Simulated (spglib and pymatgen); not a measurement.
## Sc₅Si₇Pt₉ structure problem

A powder of Sc$_{5}$Si$_{7}$Pt$_{9}$ is hexagonal.

Simulated powder pattern, Cu Kα, λ = 1.54184 Å (kinematic, ideal powder, no thermal factors, no anomalous dispersion; the 18 strongest lines at most, above 1 %, up to 2θ = 90°):

```json
[
 {"2θ (°)": "17.79", "I/Imax (%)": "26"},
 {"2θ (°)": "20.57", "I/Imax (%)": "13"},
 {"2θ (°)": "25.06", "I/Imax (%)": "7.4"},
 {"2θ (°)": "27.33", "I/Imax (%)": "27"},
 {"2θ (°)": "29.07", "I/Imax (%)": "21"},
 {"2θ (°)": "30.90", "I/Imax (%)": "13"},
 {"2θ (°)": "35.88", "I/Imax (%)": "100"},
 {"2θ (°)": "41.85", "I/Imax (%)": "11"},
 {"2θ (°)": "44.39", "I/Imax (%)": "21"},
 {"2θ (°)": "45.80", "I/Imax (%)": "22"},
 {"2θ (°)": "46.59", "I/Imax (%)": "18"},
 {"2θ (°)": "48.18", "I/Imax (%)": "25"},
 {"2θ (°)": "48.30", "I/Imax (%)": "18"},
 {"2θ (°)": "54.85", "I/Imax (%)": "8.4"},
 {"2θ (°)": "67.40", "I/Imax (%)": "14"},
 {"2θ (°)": "69.36", "I/Imax (%)": "13"},
 {"2θ (°)": "72.54", "I/Imax (%)": "12"},
 {"2θ (°)": "79.36", "I/Imax (%)": "10"}
]
```

Q: Index the lines and give the lattice centring and cell parameters.

A: Centring P, a = 9.9709 Å, b = 9.9709 Å, c = 3.8990 Å, α = 90.00°, β = 90.00°, γ = 120.00°. Lines: 17.79° (1 1 -2 0), 20.57° (2 0 -2 0), 25.06° (1 0 -1 1), 27.33° (2 1 -3 0)+(1 2 -3 0), 29.07° (1 1 -2 1), 30.90° (2 0 -2 1), 35.88° (2 1 -3 1)+(1 2 -3 1), 41.85° (4 0 -4 0), 44.39° (1 3 -4 1)+(3 1 -4 1), 45.80° (3 2 -5 0)+(2 3 -5 0), 46.59° (0002), 48.18° (4 0 -4 1), 48.30° (1 4 -5 0)+(4 1 -5 0), 54.85° (2 1 -3 2)+(1 2 -3 2), 67.40° (3 2 -5 2)+(2 3 -5 2), 69.36° (1 4 -5 2)+(4 1 -5 2), 72.54° (2 5 -7 1)+(5 2 -7 1), 79.36° (2 1 -3 3)+(1 2 -3 3). The structure behind the pattern has space group P-6 (No. 174); the lines alone need not fix it.

The structure is the DFT-relaxed one (GGA, GGA+U or r2SCAN) of Materials Project entry mp-13573. Worked out with spglib and pymatgen to 0.01 Å.
